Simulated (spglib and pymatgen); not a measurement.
```yaml
crystal:
  lattice:
    - [8.85577, 0.00000, 0.00000]
    - [0.00000, 3.64238, 0.00000]
    - [0.00000, 0.00000, 12.90916]
  atoms:
    - { symbol: Cr, position: [0.84496, 0.75000, 0.95518] }
    - { symbol: Cr, position: [0.15504, 0.25000, 0.04482] }
    - { symbol: Cr, position: [0.65504, 0.25000, 0.45518] }
    - { symbol: Cr, position: [0.34496, 0.75000, 0.54482] }
    - { symbol: Sb, position: [0.46976, 0.75000, 0.15960] }
    - { symbol: Sb, position: [0.53024, 0.25000, 0.84040] }
    - { symbol: Sb, position: [0.03024, 0.25000, 0.65960] }
    - { symbol: Sb, position: [0.96976, 0.75000, 0.34040] }
    - { symbol: S, position: [0.71277, 0.75000, 0.78986] }
    - { symbol: S, position: [0.28723, 0.25000, 0.21014] }
    - { symbol: S, position: [0.78723, 0.25000, 0.28986] }
    - { symbol: S, position: [0.21277, 0.75000, 0.71014] }
    - { symbol: S, position: [0.67333, 0.25000, 0.01117] }
    - { symbol: S, position: [0.32667, 0.75000, 0.98883] }
    - { symbol: S, position: [0.82667, 0.75000, 0.51117] }
    - { symbol: S, position: [0.17333, 0.25000, 0.48883] }
    - { symbol: S, position: [0.99996, 0.25000, 0.89478] }
    - { symbol: S, position: [0.00004, 0.75000, 0.10522] }
    - { symbol: S, position: [0.50004, 0.75000, 0.39478] }
    - { symbol: S, position: [0.49996, 0.25000, 0.60522] }
```

**Question.** Convert this structure to an XYZ file.

**Answer.** 
```xyz
20
Lattice="8.8558 0.0000 0.0000 0.0000 3.6424 0.0000 0.0000 0.0000 12.9092" Properties=species:S:1:pos:R:3 pbc="T T T"
Cr     7.4828     2.7318    12.3306
Cr     1.3730     0.9106     0.5786
Cr     5.8009     0.9106     5.8760
Cr     3.0549     2.7318     7.0332
Sb     4.1601     2.7318     2.0603
Sb     4.6957     0.9106    10.8489
Sb     0.2678     0.9106     8.5149
Sb     8.5880     2.7318     4.3943
S      6.3121     2.7318    10.1964
S      2.5436     0.9106     2.7127
S      6.9715     0.9106     3.7418
S      1.8842     2.7318     9.1673
S      5.9629     0.9106     0.1442
S      2.8929     2.7318    12.7650
S      7.3208     2.7318     6.5988
S      1.5350     0.9106     6.3104
S      8.8554     0.9106    11.5509
S      0.0004     2.7318     1.3583
S      4.4282     2.7318     5.0963
S      4.4275     0.9106     7.8129
```

Structure: Materials Project mp-9130, relaxed with DFT. Analysis: spglib and pymatgen, 0.01 Å.
